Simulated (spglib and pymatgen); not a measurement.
Simulated powder pattern, Fe Kα, λ = 1.93735 Å (kinematic, ideal powder, no thermal factors, no anomalous dispersion; the 14 strongest lines at most, above 1 %, up to 2θ = 90°):

```json
[
 {"2θ (°)": "21.07", "I/Imax (%)": "26"},
 {"2θ (°)": "25.64", "I/Imax (%)": "61"},
 {"2θ (°)": "27.88", "I/Imax (%)": "22"},
 {"2θ (°)": "31.53", "I/Imax (%)": "73"},
 {"2θ (°)": "31.64", "I/Imax (%)": "16"},
 {"2θ (°)": "36.55", "I/Imax (%)": "67"},
 {"2θ (°)": "39.84", "I/Imax (%)": "25"},
 {"2θ (°)": "44.06", "I/Imax (%)": "100"},
 {"2θ (°)": "45.18", "I/Imax (%)": "31"},
 {"2θ (°)": "46.90", "I/Imax (%)": "21"},
 {"2θ (°)": "65.82", "I/Imax (%)": "33"},
 {"2θ (°)": "69.12", "I/Imax (%)": "16"},
 {"2θ (°)": "69.58", "I/Imax (%)": "18"},
 {"2θ (°)": "71.01", "I/Imax (%)": "23"}
]
```

**Question.** Which structure gives this pattern?
A. LiMnPO4, Pnma (No. 62), a = 10.5942 Å, b = 6.1786 Å, c = 4.7920 Å, α = β = γ = 90.00°
B. Li2CuP2O7, C2/c (No. 15), a = 15.5015 Å, b = 5.0106 Å, c = 8.7835 Å, α = γ = 90.00°, β = 115.60°
C. LiVP2O7, P2₁ (No. 4), a = 4.8987 Å, b = 8.3196 Å, c = 7.0473 Å, α = γ = 90.00°, β = 108.29°
D. BaMnP2O7, P-1 (No. 2), a = 5.4420 Å, b = 7.2351 Å, c = 7.5891 Å, α = 102.32°, β = 91.13°, γ = 93.74°

**Answer.** A, LiMnPO4, Pnma (No. 62), a = 10.5942 Å, b = 6.1786 Å, c = 4.7920 Å, α = β = γ = 90.00°

Other candidates: Li2CuP2O7, DFT-relaxed, Materials Project mp-6412; LiVP2O7, DFT-relaxed, Materials Project mp-18911; BaMnP2O7, DFT-relaxed, Materials Project mp-19194.

The structure is the DFT-relaxed one (GGA, GGA+U or r2SCAN) of Materials Project entry mp-18997. Worked out with spglib and pymatgen to 0.01 Å.
